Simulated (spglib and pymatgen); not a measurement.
Space group I-43d (No. 220); a = b = c = 8.4660 Å, α = β = γ = 90.00°

| atom | site | symmetry | x | y | z |
|---|---|---|---|---|---|
| Na | 16c | .3. | 0.0243 | 0.0243 | 0.0243 |

The cell is strained by -2 % along [110]; perpendicular directions and fractional coordinates are kept.

Question: What space group results, and how do the sites split?

Answer: Orthorhombic, point group mm2 (order 4, from 24), Pearson symbol oF32. Geometry alone; nothing is said of energy. Sites in one of the equivalent settings:

Space group Fdd2 (No. 43); a = 11.733 Å, b = 11.973 Å, c = 8.466 Å, α = 90.00°, β = 90.00°, γ = 90.00°

```tsv
atom	site	symmetry	x	y	z
Na	16b	1	0.1007	0.1250	0.2257
Na	16b	1	0.3750	0.1007	0.0243
```

Coordinates from mp-567772 of the Materials Project (computed, not measured). Analysis: spglib and pymatgen, 0.01 Å.
